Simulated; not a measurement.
A relaxation of cell and atoms of ZrO2 (Fm-3m, 3 atoms in the cell) with the program.

Level of theory: PBE (plane waves, PAW).

```xyz
3
Lattice="0.0000 2.5748 2.5748 2.5748 0.0000 2.5748 2.5748 2.5748 0.0000" Properties=species:S:1:pos:R:3 pbc="T T T"
Zr     0.0000     0.0000     0.0000
O      1.2874     1.2874     1.2874
O      3.8622     3.8622     3.8622
```

Reference input (self-consistent single point, DFT, PBE, plane waves, default PAW files): basis.ecutwfc = 420 eV; kpoints.mp_grid.grid = 6 6 6; hamiltonian.xc = pbe; hamiltonian.pseudopotentials = {kind: paw} (the program's default PAW files); scf.occupations.method = fermi_dirac; scf.occupations.width = 0.05 eV. This run's input differs from it in these lines:

```diff
@@ -23,2 +23,4 @@
     width: 0.05 eV
+relax:
+  cell: {}
 output:
```

Output (repeated stretches shortened):

```
   [... SCF lines of the steps left out ...]
relax step   1: F+E_penalty+E_count = -5323.81116308 eV  Δ(F+E_penalty+E_count) = +0.000e0 eV  max|allowed force component| = 4.240e-18 eV/Å  Δτ_max = 0.0000 Å  P = -4.466 GPa  Ω = 34.139 Å³  (6 SCF iters, dr2 threshold 1.00e-7 eV, accepted)
relax step   2: F+E_penalty+E_count = -5323.82305980 eV  Δ(F+E_penalty+E_count) = -1.190e-2 eV  max|allowed force component| = 8.095e-18 eV/Å  Δτ_max = 0.0000 Å  P = +1.147 GPa  Ω = 33.335 Å³  energy of the carried Pulay correction = +3.292e-3 eV  [...]
   [... lines left out ...]
relax step   5: F+E_penalty+E_count = -5323.82027000 eV  Δ(F+E_penalty+E_count) = -1.071e-4 eV  max|allowed force component| = 7.903e-18 eV/Å  Δτ_max = 0.0000 Å  P = -0.003 GPa  Ω = 33.474 Å³  energy of the carried Pulay correction = +9.547e-5 eV  [...]
relax step   6: F+E_penalty+E_count = -5323.82016988 eV  Δ(F+E_penalty+E_count) = +1.001e-4 eV  max|allowed force component| = 5.301e-18 eV/Å  Δτ_max = 0.0000 Å  P = -0.005 GPa  Ω = 33.474 Å³  stress off target by 5.41e-3 GPa  SCF on the basis [...]
basis re-selected at this cell: Δ(F+E_penalty+E_count) = +1.001e-4 eV, ΔP = -0.003 GPa vs the last step
the relaxation is at rest under the 48 symmetry operations that the run kept from its start: a minimum is not shown …
Stability not checked: this state was not tested for a lower state beside it, because too few of the mixer's solves of this state at the end of the SCF gave a …
Free energy (F): -5323.820170 eV
Internal energy: -5323.820170 eV  (E = F + TS)
   [... lines left out ...]
Fermi energy:    13.579597 eV
  cell:  # Å, volume = 33.4736 Å³
   [... lines left out ...]
    - [2.4123405567740386e-34, 2.557943852873541, 2.557943852873541]
    - [2.557943852873541, 8.837282270052965e-35, 2.557943852873541]
    - [2.557943852873541, 2.557943852873541, 8.916901057567283e-35]
  atoms:
    - { symbol: Zr, position: [-4.2999088526074955e-34, 7.6966449969159436e-34, 1.6062682569835516e-34] }
    - { symbol: O, position: [0.25, 0.25, 0.25] }
    - { symbol: O, position: [0.75, 0.75, 0.75] }
```

The run converged. 

Summary of the result:
- Free energy E − TS (on the zero of these files): -5323.8202 eV
- Top of the valence band (on the code's own zero): 11.91 eV
- Gap on the k-point mesh: 3.32 eV
- Pressure: -0.01 GPa
- Final cell: a = 3.6175 Å, b = 3.6175 Å, c = 3.6175 Å, α = 60.00°, β = 60.00°, γ = 60.00°
- Final volume per atom: 11.16 Å³
- Relaxation steps: 6

The starting cell has typed, rounded lattice constants, without a prior relaxation at this level. Its lattice was rescaled by a random factor within 2.5 % of one. The relaxation keeps the symmetry of its start, so its end need not be a minimum. The program's pressure includes its estimate of the finite-basis (Pulay) stress. Without the estimate this run gives -0.69 GPa.

Keys are those of the program.
